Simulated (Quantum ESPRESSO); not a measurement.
## How field gradients follow strain in Cs2LiSbBr6 (Fm-3m)

```yaml
crystal:
  lattice:
    - [0.00000, 5.62939, 5.62939]
    - [5.62939, 0.00000, 5.62939]
    - [5.62939, 5.62939, 0.00000]
  atoms:
    - { symbol: Cs, position: [0.75000, 0.75000, 0.75000] }
    - { symbol: Cs, position: [0.25000, 0.25000, 0.25000] }
    - { symbol: Li, position: [0.50000, 0.50000, 0.50000] }
    - { symbol: Sb, position: [0.00000, 0.00000, 0.00000] }
    - { symbol: Br, position: [0.74886, 0.25114, 0.25114] }
    - { symbol: Br, position: [0.25114, 0.74886, 0.74886] }
    - { symbol: Br, position: [0.25114, 0.74886, 0.25114] }
    - { symbol: Br, position: [0.74886, 0.25114, 0.74886] }
    - { symbol: Br, position: [0.25114, 0.25114, 0.74886] }
    - { symbol: Br, position: [0.74886, 0.74886, 0.25114] }
```
The geometry is a computed Materials Project entry, not a measured one. It is Cs2LiSbBr6 in Fm-3m; whether this form has been observed was not checked. Stability against distortions was not tested.

Isotropic strain: all lattice vectors are scaled together, so the volume changes by about three times as much; fractional positions kept.

Method: field gradients by PBE PAW (JTH datasets; density from pw.x of a modified build of Quantum ESPRESSO, gradients reconstructed from it by a script), 20 Ha, k-mesh 4×4×4 through Γ. Values are those of the named site's first atom. Cores are frozen. Against all-electron runs on small test molecules, this scheme's |Vzz| missed by +6 % on Li, −5 % on Br. Cs, Sb had no test against all-electron runs. Spin–orbit coupling is left out, a limit on Cs, Sb. Static lattice: thermal averaging is not included.

Unchanged cell: Vzz Br (a.u.) = 2.730.

How do these values move along the path (lattice scale factor: 0.98, 1.02)?


```
lattice scale factor  Vzz Br (a.u.)
--------------------  -------------
0.98                          2.607
1                             2.730
1.02                          2.847
```
